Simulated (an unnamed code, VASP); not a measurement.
# Ti3Al5N8 (random alloy of the rock-salt TiN-AlN line, x = 0.625): VASP beside the unnamed code, part 2 of 2

Wanted: the spread between two codes on one cell, functional and k mesh. Of the first pair: The structure shown is the start of the unnamed-code relaxation below; VASP solves that cell, so the two are compared at the walk's first step.

VASP 6.6.1 and the unnamed code.

So far: Starting point; the unnamed code: relaxation, PBE.

## (3) VASP: single point, PBE, start cell, pair 1

Level of this step: PBE, no spin polarisation; plane waves and PAW (Ti_sv, N, Al) (VASP).

The same cell, functional, mesh and smearing now go to VASP, with its own data sets.

Lines of VASP's logs that name or quote its potential files are left out.

INCAR reads:

```
SYSTEM = Ti3Al5N8
PREC = Accurate
ENCUT = 520
EDIFF = 1E-06
NELM = 120
ISMEAR = -1
SIGMA = 0.1
LREAL = Auto
ALGO = Normal
GGA = PE
NBANDS = 232
LASPH = .TRUE.
LORBIT = 11
LWAVE = .FALSE.
LCHARG = .FALSE.
ISIF = 2
GGA_COMPAT = .FALSE.
KPAR = 8
```

POSCAR reads:

```
Ti3Al5N8
1.0
    8.2750000000      0.0000000000      0.0000000000
    0.0000000000      8.2750000000      0.0000000000
    0.0000000000      0.0000000000      8.2750000000
Ti N Al
12 32 20
Direct
    0.0039274924      0.9985256798      0.9987190332
    0.9983323263      0.2490392749      0.7483383686
    0.0002900302      0.5014864048      0.0007250755
    0.9995045317      0.7514199396      0.2520241692
    0.2528942598      0.7504531722      0.4990936556
    0.4991661631      0.0001087613      0.9985015106
    0.7470332326      0.0013293051      0.7519154079
    0.4992507553      0.7441208459      0.2525075529
    0.7496676737      0.4997099698      0.2500422961
    0.7505981873      0.7492809668      0.0011963746
    0.5001087613      0.7494501511      0.7532205438
    0.7469244713      0.5007613293      0.7512145015
    0.2474078550      0.0020906344      0.9944410876
    0.2494018127      0.2535347432      0.2450151057
    0.9973413897      0.9995770393      0.2478791541
    0.0027673716      0.2521812689      0.0012084592
    0.2477341390      0.9993474320      0.5012809668
    0.2479637462      0.2483746224      0.7499697885
    0.0017885196      0.9995407855      0.7478549849
    0.9984652568      0.2504652568      0.5050755287
    0.2491480363      0.4972447130      0.9991540785
    0.2522537764      0.7506948640      0.2521450151
    0.9992749245      0.5011842900      0.2498247734
    0.9966163142      0.7465135952      0.9987794562
    0.2451117825      0.4992628399      0.5019939577
    0.2495105740      0.7504531722      0.7509848943
    0.0009063444      0.5002900302      0.7527250755
    0.9984652568      0.7510211480      0.5001933535
    0.7516858006      0.9989244713      0.0029607251
    0.7504048338      0.2517945619      0.2476858006
    0.5007613293      0.0020543807      0.2479154079
    0.4960845921      0.2527129909      0.0009909366
    0.7547552870      0.9955045317      0.5029848943
    0.7520845921      0.2495589124      0.7485438066
    0.4984894260      0.0012567976      0.7472265861
    0.4997462236      0.2520966767      0.5018126888
    0.7514924471      0.5005558912      0.0016555891
    0.7552870091      0.7510694864      0.2497643505
    0.4972930514      0.4987552870      0.2475891239
    0.4995770393      0.7523746224      0.0005196375
    0.7521812689      0.5061148036      0.4993957704
    0.7493051360      0.7516374622      0.7492326284
    0.5031299094      0.4997341390      0.7485075529
    0.4998187311      0.7527975831      0.5008942598
    0.0042175227      0.2481570997      0.2507673716
    0.2492205438      0.9990694864      0.2527371601
    0.2501027190      0.2514078550      0.9973413897
    0.0021752266      0.9983444109      0.4996978852
    0.2472990937      0.0005679758      0.7540060423
    0.2481933535      0.2540906344      0.5001208459
    0.2481812689      0.5030332326      0.2512386707
    0.2527371601      0.7536676737      0.0052809668
    0.0003867069      0.5021148036      0.5007613293
    0.0005558912      0.7518429003      0.7494622356
    0.2504773414      0.5002900302      0.7483746224
    0.5009788520      0.2514320242      0.2473474320
    0.7493655589      0.0000845921      0.2466827795
    0.7508519637      0.2468277946      0.9999154079
    0.4999395770      0.9981268882      0.5030815710
    0.5039274924      0.2508157100      0.7471057402
    0.7519395770      0.2501148036      0.4995528701
    0.5012809668      0.5003262840      0.0001933535
    0.5052930514      0.4954199396      0.4984410876
    0.7513595166      0.7505740181      0.5006767372
```

KPOINTS reads:

```
Automatic mesh
0
Gamma
2 2 2
0 0 0
```

The projector-augmented-wave data sets are Ti_sv, N and Al (PBE family, release 64).

Run with:

```
> mpirun -np 8 vasp_std
```

Numbers of over 12 decimals in the logs are rounded to 6 here.

The program printed:

```text
[banner, memory and clock lines left out]
running    8 mpi-ranks, on    1 nodes
[...]
|                                                                             |
|           W    W    AA    RRRRR   N    N  II  N    N   GGGG   !!!           |
|           W    W   A  A   R    R  NN   N  II  NN   N  G    G  !!!           |
|           W    W  A    A  R    R  N N  N  II  N N  N  G       !!!           |
|           W WW W  AAAAAA  RRRRR   N  N N  II  N  N N  G  GGG   !            |
|           WW  WW  A    A  R   R   N   NN  II  N   NN  G    G                |
|           W    W  A    A  R    R  N    N  II  N    N   GGGG   !!!           |
|                                                                             |
|     For optimal performance we recommend to set                             |
|       NCORE = 2 up to number-of-cores-per-socket                            |
|     NCORE specifies how many cores store one orbital (NPAR=cpu/NCORE).      |
|     This setting can greatly improve the performance of VASP for DFT.       |
|     The default, NCORE=1 might be grossly inefficient on modern             |
|     multi-core architectures or massively parallel machines. Do your        |
|     Unfortunately you need to use the default for GW and RPA                |
|     calculations (for HF NCORE is supported but not extensively tested      |
|     yet).                                                                   |
|                                                                             |

 LDA part: xc-table for (Slater+PW92), standard interpolation
 POSCAR, INCAR and KPOINTS ok, starting setup
[...]
entering main loop
       N       E                     dE             d eps       ncg     rms          rms(c)
DAV:   1     0.475652505654E+04    0.47565E+04   -0.16408E+05  3712   0.172E+03
DAV:   2     0.408254805654E+03   -0.43483E+04   -0.41028E+04  3712   0.525E+02
DAV:   3    -0.515336492367E+03   -0.92359E+03   -0.88355E+03  4752   0.215E+02
DAV:   4    -0.605161263293E+03   -0.89825E+02   -0.89115E+02  5264   0.690E+01
[...]
DAV:  22    -0.516174318710E+03   -0.16231E-05   -0.31965E-05  5392   0.305E-02    0.177E-02
DAV:  23    -0.516174317182E+03    0.15280E-05   -0.18191E-05  4528   0.206E-02    0.726E-03
DAV:  24    -0.516174318027E+03   -0.84500E-06   -0.35422E-06  3192   0.880E-03
   1 F= -.51617432E+03 E0= -.51584957E+03  d E =-.649498E+00
```

Parts of OUTCAR (step 3):

```text
  Total       18.4178297     17.8401046     19.1836086      0.4154206      0.8511659     -1.1805871
  in kB       52.0768884     50.4433557     54.2421481      1.1746125      2.4066934     -3.3381405
  external PRESSURE =      52.2541308 kB  Pullay stress =       0.0000000 kB

 POSITION                                       TOTAL-FORCE (eV/Angst)
 -----------------------------------------------------------------------------------
      0.03250      8.26280      8.26440        -2.187261     -0.482242     -0.655922
      8.26120      2.06080      6.19250        -0.623349      0.075751      1.593296
      0.00240      4.14980      0.00600        -1.488858      0.353979     -0.077287
      8.27090      6.21800      2.08550        -0.315395     -0.749810     -1.127042
      2.09270      6.21000      4.13000         0.265782     -0.085271     -0.100476
      4.13060      0.00090      8.26260         1.534792     -1.251859     -0.681947
      6.18170      0.01100      6.22210         0.534326     -0.955125      1.512286
      4.13130      6.15760      2.08950         1.112209      1.075097     -0.603235
      6.20350      4.13510      2.06910         0.940083      1.924116     -1.446537
      6.21120      6.20030      0.00990        -0.281044      0.192287     -0.205980
      4.13840      6.20170      6.23290         0.809777      0.890829      0.000556
      6.18080      4.14380      6.21630         1.536017      0.911249      1.412037
      2.04730      0.01730      8.22900         0.680911     -0.129812      0.914803
      2.06380      2.09800      2.02750        -0.054417     -0.527216      0.850416
[...]
-----------------------------------------------------------------------------------
    total drift:                                0.012939     -0.007994     -0.033543

  FREE ENERGIE OF THE ION-ELECTRON SYSTEM (eV)
  ---------------------------------------------------
  free  energy   TOTEN  =      -516.1743180273 eV

  energy  without entropy=     -515.5248204362  energy(sigma->0) =     -515.84956923

[... 1 further part left out ...]
```

This run has no spin polarisation, so a moment on Ti, if there is one, isn't seen. The k-mesh is coarse for a metal.

## (4) Side by side

Known differences besides the potentials themselves: the cutoff is 420 eV in the unnamed code and 520 eV in VASP (PREC = Accurate, projectors in real space). Total energies have different zeros and are not compared.

Forces on 8 of the 64 atoms, those with the largest forces and the largest differences (eV/Å; atoms numbered as in POSCAR):

| atom | unnamed code x, y, z | VASP x, y, z |
| --- | --- | --- |
| Ti9 | 0.939, 1.926, -1.448 | 0.940, 1.924, -1.447 |
| N15 | 0.780, 1.634, 1.921 | 0.777, 1.655, 1.941 |
| N23 | 1.685, -1.501, 1.838 | 1.703, -1.518, 1.856 |
| N24 | 2.179, 0.505, -1.141 | 2.198, 0.507, -1.157 |
| N27 | 1.369, 1.214, -1.963 | 1.385, 1.233, -1.981 |
| N35 | -1.569, 1.364, -1.280 | -1.588, 1.382, -1.298 |
| N37 | -1.838, -1.969, -0.096 | -1.857, -1.987, -0.098 |
| N43 | -2.179, -1.430, -0.229 | -2.202, -1.450, -0.228 |

The forces differ by 10.0 meV/Å r.m.s., which is 1.1 % of the r.m.s. force of 0.943 eV/Å (both taken over all components).

## (5) the unnamed code: relaxation, PBE

This run makes the geometry at which the two programs are then compared. The cell compared in this pair holds 573.36 Å³, against 566.64 Å³ for the pair before.

The structure compared here is the end of the unnamed-code relaxation.

This is the run of step 2 again, met here at its other cell.

## (6) VASP: single point, PBE, relaxed cell, pair 2

The same cell, functional, mesh and smearing now go to VASP, with its own data sets.

INCAR, as its differences from that of step 3:

```diff
@@ -2,3 +2,3 @@
 PREC = Accurate
-ENCUT = 520
+ENCUT = 600
 EDIFF = 1E-06
```

POSCAR reads:

```
Ti3Al5N8
1.0
    8.3105710000      0.0028280000     -0.0079620000
    0.0028280000      8.3018600000      0.0029160000
   -0.0079620000      0.0029160000      8.3104660000
Ti N Al
12 32 20
Direct
    0.9912600000      0.9963700000      0.9964400000
    0.9921050000      0.2503250000      0.7581850000
    0.9893950000      0.5039800000      0.0002850000
    0.9952950000      0.7469150000      0.2430350000
    0.2561900000      0.7503250000      0.4941000000
    0.5080250000      0.9911400000      0.9960350000
    0.7500050000      0.9966700000      0.7608950000
    0.5051500000      0.7503250000      0.2451400000
    0.7542550000      0.5095100000      0.2422650000
    0.7497700000      0.7503250000      0.0005200000
    0.5072550000      0.7537350000      0.7549950000
    0.7538500000      0.5042800000      0.7590300000
    0.2507450000      0.0013800000      0.0005800000
    0.2500350000      0.2490900000      0.2498500000
    0.0035550000      0.0065050000      0.2581250000
    0.9991750000      0.2505500000      0.0077250000
    0.2513550000      0.0040250000      0.4981500000
    0.2528750000      0.2499750000      0.7509550000
    0.0099100000      0.9959400000      0.7398600000
    0.9993350000      0.2506750000      0.4974150000
    0.2544000000      0.4975050000      0.0000650000
    0.2498350000      0.7522000000      0.2426550000
    0.0100000000      0.4928950000      0.2590950000
    0.0091050000      0.7498850000      0.9895200000
    0.2521400000      0.4966250000      0.4989350000
    0.2473450000      0.7506200000      0.7525650000
    0.0104300000      0.5047100000      0.7403800000
    0.9977250000      0.7500300000      0.5029450000
    0.7487350000      0.0101400000      0.0144150000
    0.7494600000      0.2464450000      0.2519850000
    0.4969500000      0.0079800000      0.2579700000
    0.4983050000      0.2542050000      0.0008300000
    0.7502250000      0.0031450000      0.4958900000
    0.7425650000      0.2501000000      0.7511150000
    0.4911950000      0.0077550000      0.7402900000
    0.5004400000      0.2515600000      0.5002550000
    0.7358750000      0.4905100000      0.0015550000
    0.7511100000      0.7623950000      0.2583000000
    0.4923200000      0.4926700000      0.2533400000
    0.4919900000      0.7382550000      0.9991800000
    0.7497100000      0.4992700000      0.4995450000
    0.7607700000      0.7507650000      0.7411850000
    0.4921650000      0.4941450000      0.7467350000
    0.5076350000      0.7484500000      0.5004550000
    0.0011400000      0.2490500000      0.2525400000
    0.2499000000      0.0047750000      0.2477650000
    0.2527450000      0.2488200000      0.0010100000
    0.9995700000      0.0022450000      0.4988250000
    0.2504150000      0.0025000000      0.7498950000
    0.2498950000      0.2503250000      0.5003950000
    0.2509950000      0.4946550000      0.2479150000
    0.2496250000      0.7487850000      0.9977450000
    0.0003950000      0.4981500000      0.4998750000
    0.0061750000      0.7503250000      0.7441150000
    0.2514650000      0.4984050000      0.7507200000
    0.4984950000      0.2503250000      0.2517950000
    0.7506650000      0.0059200000      0.2566450000
    0.7426700000      0.2503250000      0.0076200000
    0.5023750000      0.0059950000      0.4992950000
    0.4977500000      0.2516000000      0.7491500000
    0.7492800000      0.2518300000      0.4975450000
    0.4936450000      0.4947300000      0.9996250000
    0.5025250000      0.4958750000      0.5003900000
    0.7525450000      0.7518650000      0.5006650000
```

KPOINTS is that of step 3.

Run with:

```
> mpirun -np 8 vasp_std
```

The program printed:

```text
[banner, memory and clock lines left out]
running    8 mpi-ranks, on    1 nodes
[...]
[... a notice as in an earlier step ...]

 LDA part: xc-table for (Slater+PW92), standard interpolation
 POSCAR, INCAR and KPOINTS ok, starting setup
[...]
entering main loop
       N       E                     dE             d eps       ncg     rms          rms(c)
DAV:   1     0.505197391981E+04    0.50520E+04   -0.17874E+05  2784   0.191E+03
DAV:   2     0.475866309817E+03   -0.45761E+04   -0.43244E+04  2784   0.564E+02
DAV:   3    -0.510298213979E+03   -0.98616E+03   -0.93478E+03  3520   0.228E+02
DAV:   4    -0.612382433353E+03   -0.10208E+03   -0.10138E+03  3944   0.746E+01
[...]
DAV:  27    -0.520181635743E+03   -0.91001E-06   -0.17117E-05  3512   0.107E-02    0.124E-02
DAV:  28    -0.520181633715E+03    0.20281E-05   -0.29318E-06  2360   0.772E-03    0.454E-03
DAV:  29    -0.520181633614E+03    0.10063E-06   -0.14283E-06  2048   0.335E-03
   1 F= -.52018163E+03 E0= -.51991682E+03  d E =-.529636E+00
```

Parts of OUTCAR (step 6):

```text
  Total       -0.5339702     -0.5434277     -0.5339565      0.0092728      0.0092570     -0.0011099
  in kB       -1.4920949     -1.5185225     -1.4920566      0.0259115      0.0258672     -0.0031014
  external PRESSURE =      -1.5008913 kB  Pullay stress =       0.0000000 kB

 POSITION                                       TOTAL-FORCE (eV/Angst)
 -----------------------------------------------------------------------------------
      8.23282      8.27743      8.27589         0.012290      0.002183      0.002526
      8.23963      2.08318      6.29370         0.004379     -0.000000     -0.004379
      8.22386      4.18677     -0.00404         0.008748     -0.002544     -0.001739
      8.27165      6.20431      2.01399         0.006719      0.004928      0.004388
      2.12727      6.23126      4.10635        -0.000813      0.000000      0.000813
      4.21685      8.23265      8.27636        -0.012992      0.005206      0.006731
      6.22973      8.27855      6.32033         0.001739      0.002544     -0.008747
      4.19826      6.23124      2.03539        -0.002173      0.000000      0.002173
      6.26780      4.23272      2.00882        -0.006731     -0.005206      0.012992
      6.23313      6.23121      0.00054         0.003654     -0.000000     -0.003654
      4.21170      6.26104      6.27252        -0.004388     -0.004928     -0.006719
      6.26031      4.19081      6.30336        -0.002526     -0.002183     -0.012289
      2.08383      0.01217      0.00283        -0.000930      0.000594      0.000892
      2.07665      2.06935      2.07511        -0.000202     -0.000079      0.000696
[...]
-----------------------------------------------------------------------------------
    total drift:                                0.000480      0.000013     -0.000321

  FREE ENERGIE OF THE ION-ELECTRON SYSTEM (eV)
  ---------------------------------------------------
  free  energy   TOTEN  =      -520.1816336140 eV

  energy  without entropy=     -519.6519978732  energy(sigma->0) =     -519.91681574

[... 1 further part left out ...]
```

The run ends at a pressure of -0.15 GPa, with forces up to 0.034 eV/Å.

## (7) Comparison

What differs besides the data sets and the points named for the pairs above, as far as they apply: the cutoff is 420 eV in the unnamed code and 600 eV in VASP (PREC = Accurate, projectors in real space). Total energies have different zeros and are not compared.

The two programs side by side:

| quantity | unnamed code | VASP | difference |
| --- | --- | --- | --- |
| pressure (GPa) | -0.03 | -0.15 | +0.12 |

The largest component of a force difference here is 22 meV/Å.

## (8) What came out

- r.m.s. force difference (single point, PBE, start cell, pair 1): 1.1 % of the r.m.s. force
- difference in pressure (single point, PBE, relaxed cell, pair 2): 0.12 GPa
- r.m.s. force difference (single point, PBE, relaxed cell, pair 2): 9.8 meV/Å

**Reading.** The r.m.s. force difference is 9.8 meV/Å (single point, PBE, relaxed cell, pair 2), within the 12 meV/Å picked in this series as the mark of a large difference. How closely two codes agree says nothing of how well the functional describes the real material.

[Lines on the potential files, build, host, timing and source positions are cut from VASP's logs without a mark.]

[Logs are printed without paths, hosts, clocks, repeated set-up lines and the standing remarks that a program may print on its own settings, such as how far it seeks lower states.]

[Hosts, paths, dates, database ids (printed as entryN), source tags and the programs' standing remarks are cut or masked in the printed files.]

[VASP runs that did not converge can be left out without a line of their own.]
